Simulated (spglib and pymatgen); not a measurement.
Space group I4/mmm (No. 139); a = 4.042 Å, b = 4.042 Å, c = 9.559 Å, α = 90.00°, β = 90.00°, γ = 90.00°

```tsv
atom	site	symmetry	x	y	z
Nd	2a	4/mmm	0.0000	0.0000	0.0000
Si	4e	4mm	0.0000	0.0000	0.3681
Ni	4d	-4m2	0.0000	0.5000	0.2500
```

Q: Generate every atomic position in the conventional cell.

A: 10 atoms, in fractional coordinates:

| atom | x | y | z |
|---|---|---|---|
| Nd | 0.0000 | 0.0000 | 0.0000 |
| Nd | 0.5000 | 0.5000 | 0.5000 |
| Si | 0.0000 | 0.0000 | 0.3681 |
| Si | 0.0000 | 0.0000 | 0.6319 |
| Si | 0.5000 | 0.5000 | 0.1319 |
| Si | 0.5000 | 0.5000 | 0.8681 |
| Ni | 0.0000 | 0.5000 | 0.2500 |
| Ni | 0.0000 | 0.5000 | 0.7500 |
| Ni | 0.5000 | 0.0000 | 0.2500 |
| Ni | 0.5000 | 0.0000 | 0.7500 |

Structure: Materials Project mp-4007, relaxed with DFT. Analysis: spglib and pymatgen, 0.01 Å.
